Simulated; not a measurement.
Species: C$_{4}$H$_{7}$O$_{2}$ (charge +1, singlet). It need not be the lowest isomer of its formula. 
Geometry from a B3LYP-D3(BJ)/def2-TZVP optimisation:
```
C
O 1 1.2688
H 2 0.9797 1 114.48
C 1 1.4500 2 118.65 3 -180.00
H 4 1.0859 1 112.47 2 0.00
H 4 1.0981 5 111.78 1 122.21
H 4 1.0981 5 111.78 6 115.57
C 1 1.5549 2 120.45 3 0.00
O 8 1.1968 1 115.17 2 -180.00
C 8 1.4961 9 126.84 1 -180.00
H 10 1.0874 8 108.81 9 0.00
H 10 1.0956 11 108.40 8 -121.08
H 10 1.0956 11 108.40 12 -117.83
```
Charge +1, spin multiplicity 1.

Basis-set convergence of Hartree-Fock and MP2 correlation energies (hartree) with the program. Valence correlation only, unless marked. Spin-orbit coupling is left out. No relativistic terms.

The Hartree-Fock reference is unstable (checked in the largest basis), which strains HF and MP2. 

```csv
basis,functions,E(HF),"E(corr, MP2)"
cc-pVDZ,119,-305.01829,-0.89361
cc-pVTZ,278,-305.10629,-1.10538
cc-pVQZ,540,-305.12765,-1.18136
```

Extrapolating the two largest sets (X = 3 and 4) as X^-3: E(corr) = (64·(-1.18136) - 27·(-1.10538))/37 = -1.2368 Eh, an estimate of the basis-set limit. The largest set recovers 95.5 % of it, the smallest 72.3 %.
